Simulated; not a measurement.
A thermal frame of Al (fcc), cell Al108, with the crystal as the starting point [in the run: it stayed crystalline; mean temperature 873 K (target 860 K); density 2.54 g/cm³, volume +6 % from the start crystal's], from MD with PBE at 860 K. All values below come from PBE (plane waves, PAW).

- plane-wave cutoff: 420 eV
- k-points: one point, (1/4, 1/4, 1/4)
- Fermi-Dirac width: 0.086 eV
- spin: not polarised; no spin-orbit coupling

A check of the k-sampling: on the last frame of the same run a denser mesh moved the PBE forces by 0.047 eV/Å rms, the static pressure by 0.09 GPa and the free energy by -3 meV/atom.

```xyz
108
Lattice="12.3994 0.0000 0.0000 0.0000 12.3994 0.0000 0.0000 0.0000 12.3994" Properties=species:S:1:pos:R:3:forces:R:3 pbc="T T T"
Al    0.4806    0.0728   -0.1805   0.198   0.574  -0.265
Al    0.3068    2.3175    1.8339   0.070  -0.062  -0.252
Al    2.6588    0.3657    1.7976  -0.254  -0.558  -0.237
Al    2.5947    2.5930   -0.4328   0.375  -0.413   0.856
Al    0.5700    0.1991    4.1586  -0.134   0.107  -0.507
Al    0.3382    2.4686    6.0107   0.240  -0.166  -0.450
Al    2.3639    0.2220    6.0986  -0.034   0.024  -0.633
Al    2.3576    2.2109    3.4783   0.457   0.765   1.116
Al    0.6467    0.6828    8.1089  -1.284  -1.554   0.670
Al    0.5964    2.1682   10.5398  -0.830  -0.042  -1.452
Al    2.6922    0.3243   10.1711  -0.352  -0.224   0.181
Al    2.2358    2.4820    7.9264   1.405   1.336   0.136
Al    0.0978    4.2218   -0.2993   0.364   0.354   0.581
Al    0.1122    6.4044    2.0006   0.064   0.342  -0.292
Al    2.3311    4.3958    1.6997  -0.599  -0.135   0.125
Al    2.1999    6.3225   -0.2418  -0.076   0.468  -0.114
Al    0.1622    4.4046    3.8853   0.211   0.193  -0.006
Al    0.2984    6.4268    5.8940  -0.223   0.279  -0.348
Al    2.3743    4.2824    5.4307  -0.450  -0.140   0.812
Al    2.1792    6.7748    3.7101  -0.319  -1.042   0.592
Al    0.4084    4.6683    7.7153  -0.085  -0.444   1.058
Al   -0.1168    6.4091   10.5550   0.419   0.318  -0.785
Al    2.5358    4.7018    9.9280  -1.095  -0.577   0.547
Al    2.3184    6.8894    8.4522  -0.559  -0.910   0.148
Al    0.3305    8.6938   -0.3279  -0.425  -0.713   0.042
Al    0.0612   10.5719    1.4417   0.972   0.043   1.619
Al    2.2963    8.4447    1.6894  -0.198   0.432  -0.081
Al    2.5126   10.6663    0.0498  -0.086  -0.066  -0.342
Al    0.0490    8.6524    4.0122   1.009  -0.336   0.318
Al    0.1740   10.2129    6.2454   0.556   0.870  -0.395
Al    2.2871    8.2393    6.2115  -0.421   0.605  -0.774
Al    2.3996   10.3691    3.8001  -0.488   0.217   0.161
Al    0.1160    8.4097    8.1076  -0.116  -0.093   0.581
Al    0.0406   10.6841    9.8643   0.162  -0.292  -0.030
Al    2.1941    8.8990   10.2500   0.550  -0.090  -0.249
Al    2.1845   10.8347    8.1790   0.335  -0.412  -0.265
Al    4.6147    0.0073   -0.1479  -0.028   0.495  -0.259
Al    4.8112    2.1679    1.6404  -1.267  -0.568  -0.359
Al    6.8339    0.2112    1.8394  -0.226  -0.172   0.487
Al    6.7083    1.9797   -0.3430  -0.177   0.549  -0.483
Al    4.6008    0.1187    4.2743  -0.224   0.175  -0.413
Al    4.4554    2.3176    5.9220  -0.613   0.132  -0.374
Al    6.9538    0.1710    5.8789  -1.168   0.462  -0.895
Al    6.3823    2.2741    3.7164   0.550  -0.082   0.633
Al    4.4243    0.3481    7.6690  -0.134  -0.573   0.431
Al    4.3339    2.3707    9.8763   0.496   0.291   0.409
Al    6.1196    0.0063    9.7178   1.076   1.630   1.197
Al    6.2798    2.2481    7.9879   0.501   0.071   0.241
Al    4.3619    4.5232   -0.2055   0.302  -0.238  -0.671
Al    4.2139    6.4769    1.7486   0.093  -0.126   0.231
Al    6.1115    4.3365    1.7481   1.592   0.773  -0.037
Al    6.6108    6.5410   -0.1317  -0.011  -0.292  -0.017
Al    4.2448    4.3378    3.6021   0.405  -0.039   0.256
Al    4.3175    6.0395    5.7830   0.437   0.110   0.422
Al    6.4890    3.9179    5.9931   0.325   1.106  -0.249
Al    6.6788    6.5034    4.0566  -1.230  -0.757  -0.252
Al    4.3584    4.5180    8.1896   0.438  -0.178  -1.045
Al    4.6307    6.5200   10.2231  -0.160   0.433  -0.009
Al    6.6752    4.4915   10.1552  -0.854  -0.521   0.517
Al    6.3701    6.3201    7.9745  -0.159   0.136   0.045
Al    4.4257    8.6564   -0.2086   0.076  -0.132  -0.202
Al    4.5273   10.5429    2.1304  -0.255  -0.148  -0.770
Al    6.2141    8.2017    1.9339   0.379   0.886   0.256
Al    6.5799   10.6138   -0.4171   0.150  -0.012   0.346
Al    4.2200    8.2421    4.2324   0.785   0.505  -0.708
Al    4.1745   10.4189    5.9618   0.328  -0.119   0.369
Al    6.4013    8.4206    5.8522  -0.597   0.766   0.588
Al    6.4289   10.5490    3.8637   0.795  -0.232   0.351
Al    4.3286    8.3063    7.8537   1.157   0.677   0.400
Al    4.5069   10.5094    9.8842  -1.111  -0.801   0.350
Al    6.5415    8.6970   10.0686  -0.143  -0.381  -0.059
Al    6.3763   10.6486    7.9271   0.023  -1.067  -1.001
Al    8.7180    0.2447   -0.0435   0.462  -0.058  -0.593
Al    8.7631    2.4843    2.1350  -0.460  -0.512  -0.569
Al   10.8417    0.3422    1.9703  -0.022  -0.170   0.069
Al   10.7918    1.9983   -0.1562  -0.326   0.699  -0.105
Al    9.0897    0.3975    4.0166  -1.063  -0.075   0.043
Al    8.9098    2.1349    6.2571  -0.685   0.286  -0.493
Al   10.8664    0.1874    6.2512   0.208  -0.054  -0.009
Al   10.9189    2.3452    4.1305  -0.380  -0.034  -0.312
Al    8.4225    0.0959    7.9281   0.855  -0.217   1.153
Al    8.4310    2.2218    9.7252   0.351  -0.701   0.948
Al   10.7737    0.3064   10.1307  -0.482   0.178  -0.352
Al   10.9033    2.2675    7.9900  -0.254   0.444   0.964
Al    8.6119    4.2712   -0.1596  -0.068  -0.018  -0.008
Al    8.5389    6.5990    2.2232   0.252  -0.261  -0.815
Al   10.6096    4.3617    1.9154  -0.010   0.069   0.290
Al   10.4597    6.4335    0.1714  -0.298   0.551  -0.280
Al    8.3778    4.3133    4.0532   0.232   0.229   0.142
Al    8.2870    6.6340    6.1285   0.824  -1.158   0.203
Al   10.2430    4.4434    6.3248   0.727   0.418  -0.461
Al   10.3928    6.3997    4.2895   0.346  -0.487  -0.672
Al    8.4153    4.2820    8.2355   0.139   0.737  -0.748
Al    8.3567    6.6019   10.1385   0.323  -0.178   0.179
Al   10.6988    4.2654   10.0219  -0.282  -0.250  -0.070
Al   10.4067    6.6843    8.3114   0.110  -0.871  -0.425
Al    8.5547    8.7244   -0.0813  -0.227  -0.869   0.036
Al    8.8103   10.6261    1.8074  -0.454   0.258   0.617
Al   10.7061    8.8119    2.2202  -0.934  -1.047  -0.744
Al   10.5997   10.5484   -0.3731   0.097   0.264   0.082
Al    8.5601    8.4968    4.1224   0.056   0.505  -0.713
Al    8.5982   10.5359    5.7688   0.106  -0.128   0.235
Al   10.5253    8.3303    6.0280  -0.050   0.445   0.521
Al   10.9060   10.8868    4.1612  -0.255  -0.595  -0.506
Al    8.2447    8.5319    7.9131   0.312   0.432   0.414
Al    8.7744   10.5288   10.1141  -1.003   0.989  -0.384
Al   10.3133    8.4954   10.2133   0.929  -0.232   0.130
Al   10.3978   10.4041    7.8734   0.014  -0.002   0.439
```

| Quantity | Result |
|---|---|
| free energy on this k-sampling (the code's own zero, frozen cores included) | -58036.3 eV |
| static pressure (no kinetic part) | -0.48 GPa |
| rms force component | 0.552 eV/Å |
| largest force | 2.29 eV/Å on atom 47 |
